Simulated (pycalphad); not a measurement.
All values are pycalphad results on the COST 507 light-alloy database (1999) (1 atm), not direct measurements. The data set is of 1999 and partly superseded. Diffusion is slow at the low end, where real alloys seldom reach equilibrium.

## Cu-2.071Cr (wt.%): equilibrium cooling sequence

| T (°C) | phases above | phases below |
|---|---|---|
| 1139.1 | LIQUID | BCC_A2 + LIQUID |
| 1074.8 | BCC_A2 + LIQUID | BCC_A2 + FCC_A1 |

Changes were sought between steps of 75 K, so a narrower field can be missed.

FCC_A1 is fcc; BCC_A2 is bcc.
